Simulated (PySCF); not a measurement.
Gas-phase reaction: 2 SnO + 2 SnCl4 = 4 SnCl2 + O2

Computed with PySCF and rigid-rotor harmonic-oscillator thermochemistry at 1 bar. † marks an energy on the PBE0/def2-TZVP geometry and frequencies; other levels use their own. CCSD(T) freezes the core. Open shells (unrestricted): O2 (multiplicity 3); the rest are closed-shell singlets. Sn: scalar-relativistic def2 core potential, no spin-orbit coupling. CCSD(T) isn't extrapolated to the basis-set limit. Warning, large T1 diagnostic: SnO (CCSD(T)/def2-SVP†).

PBE/def2-SVP gives ΔH°(298 K) = -35 kJ.

**Question.** What do CCSD(T)/def2-SVP†, ωB97M-V/def2-TZVP†, PBE/def2-TZVP† give?

**Answer.** CCSD(T)/def2-SVP†: 99 kJ; ωB97M-V/def2-TZVP†: 46 kJ; PBE/def2-TZVP†: 12 kJ. For scale, ΔH°(298 K) is -35 kJ at this level, 46 kJ at ωB97M-V/def2-TZVP†, and runs from -116 to 187 kJ over the 18 levels computed († marks an energy on the PBE0/def2-TZVP geometry).
